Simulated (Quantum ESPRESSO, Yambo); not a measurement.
Planning a run of Quantum ESPRESSO 7.5 on LiBr (Fm-3m). The input:

```
&control
  calculation = 'bands'
  prefix = 'x'
  outdir = 'o'
  pseudo_dir = 'pseudo'
/
&system
  ibrav = 0
  nat = 2
  ntyp = 2
  ecutwfc = 76.0
  nbnd = 32
  force_symmorphic = .true.
  noncolin = .true.
  lspinorb = .true.
/
&electrons
  conv_thr = 1e-9
  electron_maxstep = 80
  diago_full_acc = .true.
  diago_thr_init = 5e-6
/
ATOMIC_SPECIES
  Li 6.94 Li.upf
  Br 79.904 Br.upf
CELL_PARAMETERS angstrom
  0.0000000000 2.7506500000 2.7506500000
  2.7506500000 0.0000000000 2.7506500000
  2.7506500000 2.7506500000 0.0000000000
ATOMIC_POSITIONS crystal
  Li 0.0000000000 0.0000000000 0.0000000000
  Br 0.5000000000 0.5000000000 0.5000000000
K_POINTS crystal
  50
  0.00000000 0.00000000 0.00000000 1
  0.06250000 0.00000000 0.06250000 1
  0.12500000 0.00000000 0.12500000 1
  0.18750000 0.00000000 0.18750000 1
  0.25000000 0.00000000 0.25000000 1
  0.31250000 0.00000000 0.31250000 1
  0.37500000 0.00000000 0.37500000 1
  0.43750000 0.00000000 0.43750000 1
  0.50000000 0.00000000 0.50000000 1
  0.51562500 0.03125000 0.51562500 1
  0.53125000 0.06250000 0.53125000 1
  0.54687500 0.09375000 0.54687500 1
  0.56250000 0.12500000 0.56250000 1
  0.57812500 0.15625000 0.57812500 1
  0.59375000 0.18750000 0.59375000 1
  0.60937500 0.21875000 0.60937500 1
  0.62500000 0.25000000 0.62500000 1
  0.37500000 0.37500000 0.75000000 1
  0.32812500 0.32812500 0.65625000 1
  0.28125000 0.28125000 0.56250000 1
  0.23437500 0.23437500 0.46875000 1
  0.18750000 0.18750000 0.37500000 1
  0.14062500 0.14062500 0.28125000 1
  0.09375000 0.09375000 0.18750000 1
  0.04687500 0.04687500 0.09375000 1
  0.00000000 0.00000000 0.00000000 1
  0.06250000 0.06250000 0.06250000 1
  0.12500000 0.12500000 0.12500000 1
  0.18750000 0.18750000 0.18750000 1
  0.25000000 0.25000000 0.25000000 1
  0.31250000 0.31250000 0.31250000 1
  0.37500000 0.37500000 0.37500000 1
  0.43750000 0.43750000 0.43750000 1
  0.50000000 0.50000000 0.50000000 1
  0.50000000 0.46875000 0.53125000 1
  0.50000000 0.43750000 0.56250000 1
  0.50000000 0.40625000 0.59375000 1
  0.50000000 0.37500000 0.62500000 1
  0.50000000 0.34375000 0.65625000 1
  0.50000000 0.31250000 0.68750000 1
  0.50000000 0.28125000 0.71875000 1
  0.50000000 0.25000000 0.75000000 1
  0.50000000 0.21875000 0.71875000 1
  0.50000000 0.18750000 0.68750000 1
  0.50000000 0.15625000 0.65625000 1
  0.50000000 0.12500000 0.62500000 1
  0.50000000 0.09375000 0.59375000 1
  0.50000000 0.06250000 0.56250000 1
  0.50000000 0.03125000 0.53125000 1
  0.50000000 0.00000000 0.50000000 1
```

```sh
OMP_NUM_THREADS=1 mpirun -n 4 pw.x -nk 4 -in pw.in > pw.out
```

How long will it take on 4 MPI ranks of Arm Neoverse V1, shared host, and how much memory?

It took 16 s; on shared hardware allow 7.9 s to 32 s. Peak host memory was 0.3 GiB.

[Paths, hosts, dates, memory and timing lines, banners, echoed tables and standing remarks are left out of the program output.]

[Logs are printed without paths, hosts, clocks, repeated set-up lines and the standing remarks that a program may print on its own settings, such as how far it seeks lower states.]

[Runs of the session that timed out or met a known fault of the program may be left out.]

[Hosts, paths, dates, database ids (printed as entryN), source tags and the programs' standing remarks are cut or masked in the printed files.]
